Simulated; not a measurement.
# Stack of 2H-WSSe under 2H-MoSSe, shifted by two thirds of the diagonal in a perpendicular field

Wanted: the out-of-plane response of the stack of 2H-WSSe under 2H-MoSSe, shifted by two thirds of the diagonal. A positive field points along +c.

Main program and level: unnamed code; plane-wave DFT, PBE-D3(BJ), built-in PAW.

Report form: the programs' logs are mostly left out.

**1. The starting structure**

The cell holds 6 atoms: 2 Se, 1 W, 2 S and 1 Mo. Cell: a = 3.250 Å, b = 3.250 Å, c = 51.048 Å, α = 90.0°, β = 90.0°, γ = 120.0°. Regions: layer 1: 2H-WSSe, 3 atoms (1 Se, 1 W and 1 S); layer 2: 2H-MoSSe, 3 atoms (1 Se, 1 Mo and 1 S). Vacuum lies along c.

**2. Relaxing the slab**

The starting cell is a guess, so the in-plane lattice and the atoms are relaxed first, with the slab cut off from its images along the normal.

Contents of input.yaml:

```yaml
crystal:
  lattice:
    - [3.25, 0.0, 0.0]
    - [-1.625, 2.8145825623, 0.0]
    - [0.0, 0.0, 51.0478841844]
  atoms:
    - { symbol: Se, position: [0.3333333333, 0.6666666667, 0.4015837351] }
    - { symbol: W, position: [0.0, 0.0, 0.4390136886] }
    - { symbol: S, position: [0.3333333333, 0.6666666667, 0.4722000371] }
    - { symbol: Se, position: [0.0, 0.0, 0.5319478611] }
    - { symbol: Mo, position: [0.6666666667, 0.3333333333, 0.5673739223] }
    - { symbol: S, position: [0.0, 0.0, 0.5984162649] }
  periodic: [true, true, false]
kpoints:
  mp_grid: { grid: [12, 12, 1] }
hamiltonian:
  xc: pbe
  dispersion: d3bj
scf:
  occupations: { method: fermi_dirac, width: 0.05 }
  convergence: { dr2_threshold: 1.0e-09 }
relax:
  f_tol: 0.004
  max_steps: 90
  cell: {}
output:
  write_potential: true
  write_density: true
  volumetric_format: npy
```

Started as:

```console
$ dft run input.yaml --threads 2 --pin off --max-ram 3072MiB --backend cpu --events-out ev --progress --plain --runs-dir out
```

It took 7.1 min on 2 threads of Intel Xeon at 2.50GHz (Skylake/Cascade Lake), shared host; peak memory 0.88 GiB; 12 min of CPU time.

Step by step:

| step | energy less that of the first step (eV) | largest force component (eV/Å) | volume (Å³) |
| --- | --- | --- | --- |
| 1 | 0.0000 | 2.7080 | 466.96 |
| 2 | -0.6386 | 0.9129 | 461.70 |
| 3 | -0.6751 | 0.0995 | 455.88 |
| 4 | -0.6769 | 0.0205 | 458.08 |
| 5 | -0.6773 | 0.0060 | 457.87 |
| 6 | -0.6773 | 0.0015 | 457.89 |
| 7* | -0.6770 | 0.0014 | 457.89 |

Relaxation steps marked * repeat the geometry before them on a plane-wave basis chosen anew for their cell, so energy and pressure can jump there.

The run keeps the 6 symmetry operations that it works with, so distortions that break them were not tested.

| cell as run | before | after | change |
| --- | --- | --- | --- |
| a (Å) | 3.250 | 3.218 | -1.0 % |
| b (Å) | 3.250 | 3.218 | -1.0 % |

The atoms that moved most (Å, along periodic axes as changes of fractional coordinates times the final cell, across vacuum about the mean position):

| atom | dx | dy | dz | length |
| --- | --- | --- | --- | --- |
| Se1 | 0.000 | 0.000 | 0.334 | 0.334 |
| S6 | 0.000 | 0.000 | -0.224 | 0.224 |
| Mo5 | 0.000 | 0.000 | -0.172 | 0.172 |
| W2 | 0.000 | 0.000 | 0.142 | 0.142 |
| Se4 | 0.000 | 0.000 | -0.069 | 0.069 |
| S3 | 0.000 | 0.000 | -0.011 | 0.011 |

Final coordinates:

```cif
data_structure
_symmetry_space_group_name_H-M 'P 1'
_symmetry_Int_Tables_number 1
_cell_length_a 3.2183
_cell_length_b 3.2183
_cell_length_c 51.0479
_cell_angle_alpha 90.000
_cell_angle_beta 90.000
_cell_angle_gamma 120.000
_cell_volume 457.89
loop_
_atom_site_label
_atom_site_type_symbol
_atom_site_fract_x
_atom_site_fract_y
_atom_site_fract_z
_atom_site_occupancy
Se1 Se 0.33333 0.66667 0.40813 1
W2 W 0.00000 0.00000 0.44179 1
S3 S 0.33333 0.66667 0.47199 1
Se4 Se 0.00000 0.00000 0.53059 1
Mo5 Mo 0.66667 0.33333 0.56400 1
S6 S 0.00000 0.00000 0.59403 1
```

The lattice constant a goes from 3.250 to 3.218 Å.

**3. Atoms held, field 0, start network**

A sawtooth potential applies the field, turning back in the middle of the vacuum. With the dipole correction the typed value is the field outside the slab. The induced dipole is small, so the SCF threshold is tight.

The cell differs from the one that the last finished run ended in (c 51.048 → 27.490 Å).

Contents of input.yaml:

```yaml
crystal:
  lattice:
    - [3.2182904566, 0.0, 0.0]
    - [-1.6091452283, 2.7871212922, 0.0]
    - [0.0, 0.0, 27.4902149137]
  atoms:
    - { symbol: Se, position: [0.3333333333, 0.6666666667, 0.3273892193] }
    - { symbol: W, position: [0.0, 0.0, 0.3899085177] }
    - { symbol: S, position: [0.3333333333, 0.6666666667, 0.4459784731] }
    - { symbol: Se, position: [0.0, 0.0, 0.5548060216] }
    - { symbol: Mo, position: [0.6666666667, 0.3333333333, 0.6168302316] }
    - { symbol: S, position: [0.0, 0.0, 0.6726107807] }
kpoints:
  mp_grid: { grid: [18, 18, 1] }
  band_path:
    path: [[0, 0, 0], [0.5, 0, 0], [0.33333333, 0.33333333, 0], [0, 0, 0]]
    npoints: 16
hamiltonian:
  xc: pbe
  dispersion: d3bj
scf:
  occupations: { method: fermi_dirac, width: 0.02585 }
  convergence: { dr2_threshold: 1.0e-10 }
efield:
  axis: 3
  dipole_correction: true
  ramp_position: 0.97
  ramp_width: 0.06
  amplitude: 0
output:
  dos: { projected: true, e_range: [-6, 5] }
  write_potential: true
  write_density: true
  volumetric_format: npy
  elf: true
```

It took 86 s on 2 threads; peak memory 0.78 GiB.

Numbers from this step:

| Quantity | Value |
| --- | --- |
| gap on the k-mesh | 1.032 eV |
| dipole along the normal | -0.07489 e·Å |
| gap along the path | 1.032 eV |
| smallest direct gap along the path | 1.284 eV |
| step between the vacuum levels | 1.511 eV |
| ionisation energy, upper face | 5.836 eV |
| electron affinity, upper face | 4.804 eV |
| ionisation energy, lower face | 4.325 eV |
| gap, the smaller of path and mesh | 1.032 eV |

Running mean over a fixed 2.7 Å (it still follows the layers) of the planar mean; the ramp of the sawtooth is left out. The electron's electrostatic potential energy less the Fermi level by z:

| z (Å) | electron's electrostatic potential energy less the Fermi level (eV) |
| --- | --- |
| 3.5 | 3.83 |
| 4.0 | 3.83 |
| 4.5 | 3.83 |
| 5.0 | 3.83 |
| 5.5 | 3.82 |
| 6.0 | 3.78 |
| 6.5 | 3.60 |
| 7.0 | 2.79 |
| 7.5 | 1.11 |
| 8.0 | -0.786 |
| 8.5 | -2.74 |
| 9.0 | -5.31 |
| 9.5 | -8.78 |
| 10.0 | -10.7 |
| 10.5 | -11.2 |
| 11.0 | -11.6 |
| 11.5 | -11.3 |
| 12.0 | -8.37 |
| 12.5 | -4.65 |
| 13.0 | -2.34 |
| 13.5 | -1.25 |
| 14.0 | -0.764 |
| 14.5 | -1.41 |
| 15.0 | -3.19 |
| 15.5 | -6.46 |
| 16.0 | -9.55 |
| 16.5 | -10.4 |
| 17.0 | -10.8 |
| 17.5 | -11.0 |
| 18.0 | -9.36 |
| 18.5 | -5.45 |
| 19.0 | -2.11 |
| 19.5 | 0.228 |
| 20.0 | 2.68 |
| 20.5 | 4.57 |
| 21.0 | 5.18 |
| 21.5 | 5.31 |
| 22.0 | 5.33 |
| 22.5 | 5.34 |
| 23.0 | 5.34 |
| 23.5 | 5.34 |
| 24.0 | 5.34 |

The density of states has structure finer than the step of the table below, so its rows give means over 0.2 eV, whole bins alone (the curve runs from -6 to 2.19 eV). Peaks (eV: height): -5.56: 9.62, -5.50: 10.1, -3.77: 9.59, 1.39: 13.4, 1.64: 9.56, 1.94: 11.0, 2.08: 9.21.

The density of states by energy, zero at the Fermi level of the run, which the smearing sets inside the gap; means over each step:

| energy (eV) | density of states (states/eV a cell) |
| --- | --- |
| -5.8 | 4.04 |
| -5.6 | 6.92 |
| -5.4 | 6.06 |
| -5.2 | 2.59 |
| -5.0 | 2.08 |
| -4.8 | 4.17 |
| -4.6 | 5.43 |
| -4.4 | 6.72 |
| -4.2 | 4.50 |
| -4.0 | 3.58 |
| -3.8 | 6.98 |
| -3.6 | 5.32 |
| -3.4 | 5.36 |
| -3.2 | 4.65 |
| -3.0 | 5.36 |
| -2.8 | 4.42 |
| -2.6 | 5.09 |
| -2.4 | 6.00 |
| -2.2 | 4.62 |
| -2.0 | 5.69 |
| -1.8 | 4.81 |
| -1.6 | 2.53 |
| -1.4 | 3.36 |
| -1.2 | 4.22 |
| -1.0 | 2.42 |
| -0.8 | 1.36 |
| -0.6 | 0.456 |
| -0.4 | 0.00446 |
| -0.2 | 0 |
| 0.0 | 0 |
| 0.2 | 0 |
| 0.4 | 0 |
| 0.6 | 1.30 |
| 0.8 | 2.85 |
| 1.0 | 2.86 |
| 1.2 | 4.19 |
| 1.4 | 9.31 |
| 1.6 | 6.31 |
| 1.8 | 7.01 |
| 2.0 | 8.89 |

Projected DOS per atom over height of the atomic layer and energy from the Fermi level. Layers: Se W S Se Mo S from below.

Ten even steps from '0' (0.00 states/eV) to '9' (2.76 states/eV), each cell a mean:
```
172293
282281
271271
150010
010000
000000
000000
000010
000151
010152
141221
141432
221534
432122
523122
222344
122223
233334
323222
111111
334234
222332
```
Columns: height of the atomic layer (Å) from 9 to 18.5 (not evenly spaced); rows upwards: energy from the Fermi level (eV) from -5.96 to 2.14.

Electronic bands along the path, in eV, zero at the Fermi level of the run, which the smearing sets inside the gap:

| point | band 33 | band 34 | band 35 | band 36 | band 37 | band 38 | band 39 | band 40 |
| --- | --- | --- | --- | --- | --- | --- | --- | --- |
| Γ | -1.83 | -1.83 | -1.12 | -0.50 | 1.76 | 1.76 | 2.02 | 2.02 |
| halfway | -2.19 | -2.07 | -1.90 | -1.35 | 0.80 | 1.33 | 1.38 | 1.72 |
| M | -2.17 | -2.14 | -1.37 | -1.31 | 1.50 | 1.56 | 1.78 | 1.97 |
| halfway | -2.96 | -2.57 | -1.57 | -0.90 | 1.23 | 1.37 | 2.05 | 2.25 |
| K | -3.60 | -2.82 | -1.20 | -0.66 | 0.62 | 0.99 | 1.82 | 2.06 |
| halfway | -2.45 | -1.95 | -1.80 | -1.27 | 0.54 | 1.14 | 1.42 | 1.61 |
| Γ | -1.83 | -1.83 | -1.12 | -0.50 | 1.76 | 1.76 | 2.02 | 2.02 |

Valence density in the ca plane at fractional y = 0.000, with atoms of W and Se and S within 0.2 Å of it. It is the smooth field of the valence electrons, not physical close to the nuclei.

Values in e/Å³, 5 rows by 16 columns, each cell a mean:
```
 0  0  0  0  0  0  0  0  3  3  0  0  0  9  1  0
 0  0  0  0  0  0  0  0  1  1  0  0  0  0  0  0
 0  0  0  0  0  0  0  1  0  0  1  0  0  0  0  1
 0  0  0  0  0  0  0  0  1  1  0  0  0  1  0  0
 0  0  0  0  0  0  0  0  3  4  0  0  1 16  1  0
```
Columns run along c (16.0 Å, from fractional 0.07 to 0.65 of the cell), rows up along a (3.2 Å). Atoms in or near the plane, at fractional coordinates: W at (0.39, 0.00), Se at (0.55, 0.00).

ELF in the ca plane at fractional y = 0.000, with atoms of W and Se and S within 0.2 Å of it. It is the smooth field of the valence electrons, not physical close to the nuclei.

Ten even steps from '0' (0.00) to '9' (0.89), each cell a mean:
```
00000000000000123256466221002798536742477349
00000000000012455335653354200589888631268899
00000000001256777632224677630146676322235776
00000000002478887753346788851001232124311221
00000000001467887753235788751023444223213443
00000000000135666533433566420268887522247888
00000000000001234347774332101699767742378779
00000000000000012265156221002898325742476129
```
Columns run along c (16.0 Å, from fractional 0.13 to 0.71 of the cell), rows up along a (3.2 Å). Atoms in or near the plane, at fractional coordinates: W at (0.39, 0.00), Se at (0.55, 0.00), S at (0.67, 0.00).

Electrostatic potential energy in the ca plane at fractional y = 0.000, with atoms of W and Se and S within 0.2 Å of it. With pseudopotentials it is smooth inside the atoms' cores, unlike the true potential.

Ten even steps from '0' (-40 eV) to '9' (8 eV), each cell a mean:
```
99997300016899999756655888621127999999999999
99888621147899999865457888863368999999999999
98778876678888999987788767888899999999999999
98667888888778999999988655789999999999999999
98667888888778999998888756789999999999999999
98888754468889999976678877876689999999999999
99988500026899999755546888731148999999999999
99997200005899999657755898612217999999999999
```
Columns run along c (16.0 Å, from fractional 0.29 to 0.88 of the cell; values clipped at the 3rd and 97th percentile), rows up along a (3.2 Å). Atoms in or near the plane, at fractional coordinates: W at (0.39, 0.00), Se at (0.55, 0.00), S at (0.67, 0.00).

The gap is 1.03 eV, with the valence edge 5.84 eV and the conduction edge 4.80 eV under the upper vacuum level. Spin-orbit coupling, left out in this run, matters for the bands of elements this heavy.

**4. Single point, field 0.1 V/Å**

input.yaml, as its differences from that of step 3:

```diff
@@ -26,7 +26,6 @@
   dipole_correction: true
-  ramp_position: 0.97
-  ramp_width: 0.06
-  amplitude: 0
+  ramp_position: 0.9545
+  ramp_width: 0.0855
+  amplitude: 0.1
 output:
-  dos: { projected: true, e_range: [-6, 5] }
   write_potential: true
@@ -34,2 +33 @@
   volumetric_format: npy
-  elf: true
```

It took 91 s on 2 threads; peak memory 0.78 GiB.

The dipole is -0.0214 e·Å, 0.0534 e·Å from its value without field, and the gap 0.972 eV.

**5. Atoms held, field -0.1 V/Å**

input.yaml, as its differences from that of step 4:

```diff
@@ -28,3 +28,3 @@
   ramp_width: 0.0855
-  amplitude: 0.1
+  amplitude: -0.1
 output:
```

Run time: 88 s. Hardware: 2 threads; peak memory 0.77 GiB.

The dipole is -0.128 e·Å, -0.0534 e·Å from its value without field, and the gap 1.085 eV.

**6. Response, atoms held**

This step: plane-wave DFT, PBE-D3(BJ), built-in PAW; response to a field along the normal, atoms held.

The dipoles give the slope, and the difference of two potentials shows where the field is screened.

This step gave:

```
equivalent conductor thickness p/(ε₀AE) : 10.78 Å
distance between the outer atoms        : 9.490 Å
```

The dipole of the cell by applied field:

| applied field (V/Å) | dipole of the cell (e·Å) |
| --- | --- |
| -0.1000 | -0.128 |
| 0.0000 | -0.0749 |
| 0.1000 | -0.0214 |

Local field over the applied field, running mean. From the potentials at -0.1 and 0.1 V/Å; running mean over 2.8 Å. Table of local field over applied field by z:

| z (Å) | local field over applied field |
| --- | --- |
| 4.5 | 0.998 |
| 5.0 | 0.994 |
| 5.5 | 0.982 |
| 6.0 | 0.952 |
| 6.5 | 0.884 |
| 7.0 | 0.764 |
| 7.5 | 0.611 |
| 8.0 | 0.448 |
| 8.5 | 0.287 |
| 9.0 | 0.159 |
| 9.5 | 0.0817 |
| 10.0 | 0.0474 |
| 10.5 | 0.0352 |
| 11.0 | 0.0430 |
| 11.5 | 0.0664 |
| 12.0 | 0.108 |
| 12.5 | 0.169 |
| 13.0 | 0.222 |
| 13.5 | 0.245 |
| 14.0 | 0.242 |
| 14.5 | 0.210 |
| 15.0 | 0.150 |
| 15.5 | 0.0903 |
| 16.0 | 0.0533 |
| 16.5 | 0.0362 |
| 17.0 | 0.0360 |
| 17.5 | 0.0578 |
| 18.0 | 0.104 |
| 18.5 | 0.199 |
| 19.0 | 0.338 |
| 19.5 | 0.500 |
| 20.0 | 0.661 |
| 20.5 | 0.806 |
| 21.0 | 0.912 |
| 21.5 | 0.966 |
| 22.0 | 0.988 |
| 22.5 | 0.996 |
| 23.0 | 0.999 |

Electrons, planar mean, per unit field. Table of induced electron density by z:

| z (Å) | induced electron density (e/Å³ per V/Å) |
| --- | --- |
| 4.5 | 7.2e-6 |
| 5.0 | 2.2e-5 |
| 5.5 | 6.6e-5 |
| 6.0 | 1.9e-4 |
| 6.5 | 5.1e-4 |
| 7.0 | 0.00127 |
| 7.5 | 0.00270 |
| 8.0 | 0.00355 |
| 8.5 | 0.00154 |
| 9.0 | 8.3e-4 |
| 9.5 | 4.6e-4 |
| 10.0 | -8.0e-4 |
| 10.5 | 1.7e-5 |
| 11.0 | 3.4e-4 |
| 11.5 | 8.8e-5 |
| 12.0 | -6.5e-4 |
| 12.5 | -8.1e-4 |
| 13.0 | -0.00203 |
| 13.5 | -8.7e-4 |
| 14.0 | 0.00135 |
| 14.5 | 0.00177 |
| 15.0 | 8.5e-4 |
| 15.5 | 6.0e-4 |
| 16.0 | -2.2e-4 |
| 16.5 | -4.1e-4 |
| 17.0 | 1.7e-4 |
| 17.5 | 3.0e-4 |
| 18.0 | -4.2e-4 |
| 18.5 | -9.2e-4 |
| 19.0 | -0.00215 |
| 19.5 | -0.00360 |
| 20.0 | -0.00226 |
| 20.5 | -9.6e-4 |
| 21.0 | -3.6e-4 |
| 21.5 | -1.3e-4 |
| 22.0 | -4.3e-5 |
| 22.5 | -1.4e-5 |
| 23.0 | -4.5e-6 |

The smaller of the gaps on the path and on the k-mesh, counted as 0 under 0.03 eV. Gap against applied field:

| applied field (V/Å) | gap (eV) |
| --- | --- |
| -0.1000 | 1.09 |
| 0.0000 | 1.03 |
| 0.1000 | 0.972 |

By hand: between -0.1 and 0.1 V/Å the dipole changes by 0.1069 e·Å, a slope of 0.5343 e·Å²/V. A perfect conductor of thickness t has p = ε₀AEt, so t = 180.95 × 0.5343 / 8.970 = 10.78 Å (e/ε₀ = 180.95 V·Å, A in Å²).

The induced dipole is that of a conductor 10.78 Å thick.

**7. Outcome**

| Quantity | Value |
| --- | --- |
| gap without field | 1.03 eV |
| ionisation energy, upper face | 5.84 eV |
| electron affinity, upper face | 4.80 eV |
| step between the vacuum levels | 1.51 eV |
| equivalent conductor thickness, atoms held | 10.8 Å |

**Reading.** The induced dipole equals that of a perfect conductor 10.78 Å thick, while the outer atoms lie 9.49 Å apart; an out-of-plane ε follows only once a thickness t is chosen, by 1 − 1/ε = 10.78 Å / t. The two faces differ: the vacuum level above lies 1.51 eV higher than the one below. The gap goes from 1.03 eV to 1.09 eV at -0.1 V/Å. With the field reversed the gap is 0.97 eV at 0.1 V/Å. Semilocal functionals give gaps that are too small, and excitons are not included. Spin-orbit coupling is left out, which matters for the bands of elements this heavy.

[Logs are printed without paths, hosts, clocks, repeated set-up lines and the standing remarks that a program may print on its own settings, such as how far it seeks lower states.]

[Hosts, paths, dates, database ids (printed as entryN), source tags and the programs' standing remarks are cut or masked in the printed files.]

[Maps of the electrostatic potential energy from the program leave out the sawtooth potential of an applied field or a dipole correction, so their vacuum need not be flat; planar profiles and work functions include it.]

[The density of states shown here was stored with 400 of the rows of the run's finer table, so its peaks can read low, often by over a quarter, or be missed, and its means over a window can be off by a tenth or more.]
